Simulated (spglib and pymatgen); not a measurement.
**KSb(MoO$_{4}$)$_{2}$ structure problem**

```cif
data_K2Mo4O16Sb2
_chemical_formula_sum 'K2 Sb2 Mo4 O16'
_space_group_name_H-M_alt 'P-1'
_space_group_IT_number 2
_space_group_name_Hall '-P 1'
_cell_length_a 5.10421
_cell_length_b 7.55811
_cell_length_c 10.43994
_cell_angle_alpha 90.507
_cell_angle_beta 100.563
_cell_angle_gamma 107.646
loop_
_space_group_symop_operation_xyz
  'x, y, z'
  '-x, -y, -z'
loop_
_atom_site_label
_atom_site_type_symbol
_atom_site_symmetry_multiplicity
_atom_site_Wyckoff_symbol
_atom_site_fract_x
_atom_site_fract_y
_atom_site_fract_z
_atom_site_occupancy
K1 K 2 i 0.40320 0.03630 0.31170 1
Sb1 Sb 2 i 0.05200 0.47000 0.19200 1
Mo1 Mo 2 i 0.64250 0.75560 0.07340 1
Mo2 Mo 2 i 0.21210 0.36460 0.54000 1
O1 O 2 i 0.13430 0.37890 0.71310 1
O2 O 2 i 0.10300 0.04060 0.85460 1
O3 O 2 i 0.13590 0.67420 0.55340 1
O4 O 2 i 0.49460 0.19020 0.08230 1
O5 O 2 i 0.80360 0.57250 0.03360 1
O6 O 2 i 0.35910 0.70800 0.17400 1
O7 O 2 i 0.26570 0.14830 0.53850 1
O8 O 2 i 0.37180 0.46880 0.38520 1
```

**Question.** Treat the ions as point charges K +1, Sb +3, Mo +6, O -2: what are the Madelung potentials and the lattice sum per formula unit?

**Answer.** Ewald energy -610.36 eV per KSb(MoO4)2 (-58891 kJ/mol). Potentials: K (2i) -15.69 V, Sb (2i) -29.41 V, Mo (2i at 0.642, 0.756, 0.073) -58.13 V, Mo (2i at 0.212, 0.365, 0.540) -57.45 V, O (2i at 0.134, 0.379, 0.713) 27.36 V, O (2i at 0.103, 0.041, 0.855) 23.59 V, O (2i at 0.136, 0.674, 0.553) 27.55 V, O (2i at 0.495, 0.190, 0.082) 25.44 V, O (2i at 0.804, 0.573, 0.034) 28.84 V, O (2i at 0.359, 0.708, 0.174) 26.02 V, O (2i at 0.266, 0.148, 0.538) 22.78 V, O (2i at 0.372, 0.469, 0.385) 30.08 V (zero of potential: the cell average). This is the point-charge term alone, without repulsion, polarisation or covalency.

Coordinates from mp-618807 of the Materials Project (computed, not measured). Worked out with spglib and pymatgen to 0.01 Å.
